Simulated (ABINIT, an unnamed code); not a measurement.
An input for ABINIT 10.8.3 (ZnSe (Stilleite)):

```
acell 3*1.0 Angstrom
rprim 
  -0.000000000000 2.833800000000 2.833800000000
  2.833800000000 0.000000000000 2.833800000000
  2.833800000000 2.833800000000 -0.000000000000
ntypat 2
znucl 30 34
natom 2
typat 1 2
xred 
  0.000000000000 0.000000000000 0.000000000000
  0.250000000000 0.250000000000 0.250000000000
pp_dirpath "pseudos"
pseudos "Zn.upf, Se.upf"
ecut 48
ngkpt 4 4 4
nshiftk 1
shiftk 0 0 0
kptopt 1
chksymbreak 0
istwfk *1
occopt 1
irdwfk 1
optdriver 4
nband 314
gwcalctyp 0
ecutsigx 48
symsigma 1
nkptgw 1
kptgw 
  0.0000000000 0.0000000000 0.0000000000
bdgw 
  20 26
ecuteps 10
irdscr 1
ppmodel 1
indata_prefix "in"
outdata_prefix "out"
tmpdata_prefix "tmp"
```

```sh
OMP_NUM_THREADS=1 mpirun -n 4 abinit run.abi > log
```

Q: How long will it take on 4 MPI ranks of Intel Xeon Platinum 8259CL at 2.50GHz (Skylake/Cascade Lake), shared host, and how much memory?

It took 85 s; on shared hardware allow 43 s to 2.8 min. Peak host memory was 2.8 GiB.

[Paths, hosts, dates, memory and timing lines, banners, echoed tables and standing remarks are left out of the program output.]

[Logs are printed without paths, hosts, clocks, repeated set-up lines and the standing remarks that a program may print on its own settings, such as how far it seeks lower states.]

[Runs of the session that timed out or met a known fault of the program may be left out.]

[Hosts, paths, dates, database ids (printed as entryN), source tags and the programs' standing remarks are cut or masked in the printed files.]

[G0W0 gaps are taken among the corrected bands and points alone; a level outside them can change the order at an edge.]

[Where the unnamed code stands beside ABINIT at settings called matched, ABINIT's density can come from a denser mesh and the files from another edition; pairs whose starting gaps differed by over 0.03 eV were left out, so agreement reads better than it is.]
